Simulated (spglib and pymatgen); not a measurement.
Space group I4₁/amd, origin choice 1 (No. 141); a = 7.1601 Å, b = 7.1601 Å, c = 6.3067 Å, α = 90.00°, β = 90.00°, γ = 90.00°

```tsv
atom	site	symmetry	x	y	z
Tb	4b	-4m2	0.0000	0.0000	0.5000
V	4a	-4m2	0.0000	0.0000	0.0000
O	16h	.m.	0.1840	0.0000	0.1743
```

Q: Decompose the zone-centre vibrations into irreducible representations and say which are IR or Raman active.

A: Point group 4/mmm, 12 atoms in the primitive cell, 36 modes. Γ = 2A1g + A2g + 4B1g + B2g + 5Eg + A1u + 4A2u + B1u + 2B2u + 5Eu. Acoustic: A2u + Eu. IR active: 3A2u + 4Eu. Raman active: 2A1g + 4B1g + B2g + 5Eg. Silent: A2g + A1u + B1u + 2B2u. (Labels as in phonopy's character tables, standard setting.)

Structure: Materials Project mp-19121, relaxed with DFT. (spglib and pymatgen; tolerance 0.01 Å.)
